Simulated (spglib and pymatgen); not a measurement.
## BaMgF4: a form to analyse

This cell was written in a non-standard basis with a shifted origin.

```
CELL_PARAMETERS angstrom
      4.16186     0.00000    -5.76609
      2.08093     7.10176     0.00000
      0.00000     0.00000     5.76609
ATOMIC_POSITIONS crystal
  Ba 0.79925 0.43873 0.54425
  Ba 0.08321 0.87081 0.32821
  F  0.62845 0.78033 0.13568
  F  0.44123 0.15477 0.93623
  F  0.02429 0.98865 0.76929
  F  0.25401 0.52921 0.73678
  F  0.62845 0.78033 0.61122
  F  0.44123 0.15477 0.43623
  F  0.25401 0.52921 0.26124
  F  0.85817 0.32089 0.10317
  Mg 0.34941 0.33841 0.59441
  Mg 0.53305 0.97113 0.27805
```

Q: Find the space group, the conventional cell and the occupied Wyckoff positions.

A: Orthorhombic, point group mmm, Pearson symbol oS24; the primitive cell holds 12 atoms. Sites, in one of the equivalent choices of origin:

Space group Cmcm (No. 63); a = 4.162 Å, b = 14.204 Å, c = 5.766 Å, α = β = γ = 90.00°

```
atom  site  symmetry       x       y       z
----  ----  --------  ------  ------  ------
Ba      4c       m2m  0.0000  0.1420  0.7500
Mg      4c       m2m  0.0000  0.5918  0.2500
F       8f       m..  0.0000  0.6872  0.0122
F       4b     2/m..  0.0000  0.5000  0.0000
F       4c       m2m  0.0000  0.0831  0.2500
```

Coordinates from mp-1102083 of the Materials Project (computed, not measured). Worked out with spglib and pymatgen to 0.01 Å.
